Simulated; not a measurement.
Level of theory: frozen-core CCSD(T)/cc-pVTZ // B3LYP-D3(BJ)/def2-SVP.

Input for the program:
```yaml
crystal:
  periodic: [false, false, false]
  atoms:
    - { symbol: Br, position_ang: [-1.06219, 1.896226, -0.623679] }
    - { symbol: Ge, position_ang: [-0.004949, -0.002347, 0.160606] }
    - { symbol: Br, position_ang: [2.193072, 0.001464, -0.550904] }
    - { symbol: Br, position_ang: [-1.073666, -1.870588, -0.679066] }
    - { symbol: H, position_ang: [-0.052266, -0.024755, 1.693043] }
basis:
  gaussian: { orbitals: cc-pVTZ }
correlation:
  method: ccsd_t
```

Output:

```
Functional definition: HF
1211 factors; integrals over basis functions are off by at most 1.4e-3 eV
mean field evaluation 1: about -266493.6067 eV, gradient 2.1e1 eV
mean field evaluation 2: about -266493.6648 eV, gradient 2.1e1 eV
mean field evaluation 4: about -266495.1830 eV, gradient 1.9e0 eV
mean field evaluation 8: about -266495.2098 eV, gradient 1.7e-1 eV
mean field evaluation 16: about -266494.6021 eV, gradient 1.5e1 eV
mean field -266495.21004884 eV, -9793.5183323538 hartree, gradient 5.0e-6 eV, S^2 0.000000; 0 other end points of the search recorded, 0 dependent functions left out
36 core orbitals not correlated
reference -266495.21004884 eV, -9793.5183323538 hartree; 33, 33 occupied and 117, 117 virtual orbitals, 1211 factors
second order -23.26380840 eV of doubles, -0.00000000 eV of singles
cycle   1  -23.39917070 eV  change   -1.4e-1 eV  update   1.0e-1
cycle   2  -23.99170854 eV  change   -5.9e-1 eV  update   2.6e-2
cycle   3  -24.06850062 eV  change   -7.7e-2 eV  update   1.3e-2
cycle   4  -24.05147701 eV  change    1.7e-2 eV  update   2.7e-3
cycle   5  -24.05164649 eV  change   -1.7e-4 eV  update   1.2e-3
cycle   6  -24.05171242 eV  change   -6.6e-5 eV  update   3.0e-4
cycle   7  -24.05151816 eV  change    1.9e-4 eV  update   1.3e-4
cycle   8  -24.05154790 eV  change   -3.0e-5 eV  update   4.2e-5
perturbative correction -1.00724551 eV, -0.0370155896 hartree
Total energy: -266520.26884225 eV, -9794.4392260260 hartree
```

Cost: around 6 core-minutes (rough).
